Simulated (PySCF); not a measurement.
Gas-phase reaction: GeF₂ + 2 H₂ → GeH₂ + 2 HF

Computed with PySCF and rigid-rotor harmonic-oscillator thermochemistry at 1 bar. † marks an energy on the PBE0/def2-TZVP geometry and frequencies; other levels use their own. CCSD(T) freezes the core. All species are closed-shell singlets. B3LYP is the form with VWN-RPA correlation. Ge: all electrons, no relativistic terms. GeH₂: computed as isolated molecules; such fragments, hydroxides, amides, oligomers or adducts are transient or little studied in the gas. CCSD(T) isn't extrapolated to the basis-set limit; its ΔH°(298 K) is 225.9 kJ in def2-SVP and 224.7 kJ in def2-TZVPP. The harmonic model lacks anharmonicity and excited electronic states, which grow with temperature; levels with a mode under 35 cm⁻¹ are left out.

ΔH° and ΔS° at 298 K: B3LYP/def2-TZVP† 257 kJ, 36 J/K; BLYP/def2-TZVP† 276 kJ, 36 J/K; CCSD(T)/def2-TZVPP† 225 kJ, 36 J/K; PBE/def2-SVP 276 kJ, 35 J/K.

Task: With the heat capacities included, give log10 K (1 bar) at 500, 600, 800, 1400, 2000 K from B3LYP/def2-TZVP†, BLYP/def2-TZVP†, CCSD(T)/def2-TZVPP†, PBE/def2-SVP.

Result: 
```
T (K)  B3LYP/def2-TZVP†  BLYP/def2-TZVP†  CCSD(T)/def2-TZVPP†  PBE/def2-SVP
-----  ----------------  ---------------  -------------------  ------------
500               -25.1            -27.0                -21.7         -27.1
600               -20.7            -22.3                -17.8         -22.3
800               -15.2            -16.4                -13.1         -16.4
1400               -8.2             -8.9                 -7.0          -8.9
2000               -5.4             -5.9                 -4.6          -6.0
```
